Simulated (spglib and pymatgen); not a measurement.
**NbAlBr8 in Cmcm**

Space group Cmcm (No. 63); a = 8.6210 Å, b = 18.2501 Å, c = 8.7808 Å, α = 90.00°, β = 90.00°, γ = 90.00°

```
atom  site  symmetry       x       y       z
----  ----  --------  ------  ------  ------
Al      4c       m2m  0.0000  0.1855  0.2500
Nb      4c       m2m  0.0000  0.3905  0.2500
Br      8g       ..m  0.2089  0.2697  0.2500
Br      8f       m..  0.0000  0.6313  0.0285
Br      8g       ..m  0.2164  0.4737  0.2500
Br      8f       m..  0.0000  0.1179  0.0339
```

**Question.** How many optical modes are there at Γ, of which symmetry, and which show in IR and Raman spectra?

**Answer.** Point group mmm, 20 atoms in the primitive cell, 60 modes. Γ = 10Ag + 8B1g + 4B2g + 8B3g + 4Au + 8B1u + 10B2u + 8B3u. Acoustic: B1u + B2u + B3u. IR active: 7B1u + 9B2u + 7B3u. Raman active: 10Ag + 8B1g + 4B2g + 8B3g. Silent: 4Au. (Labels as in phonopy's character tables, standard setting.)

**Question.** State what symmetry allows for the dielectric, piezoelectric and elastic tensors.

**Answer.** 
```
Item                                                                                    Value
------------------------  -------------------------------------------------------------------
Point group                                                                               mmm
Centre of inversion                                                                       yes
Chiral (Sohncke) group                                                                     no
Spontaneous polarisation                                                            forbidden
Dielectric tensor                                       3 independent; non-zero ε11, ε22, ε33
Piezoelectric tensor                                                                 all zero
Elastic tensor            9 independent; non-zero C11, C12, C13, C22, C23, C33, C44, C55, C66
```

(Cartesian frame: a along x, b in the xy plane; Voigt indices.)

Structure: Materials Project mp-1105368, relaxed with DFT. (spglib and pymatgen; tolerance 0.01 Å.)
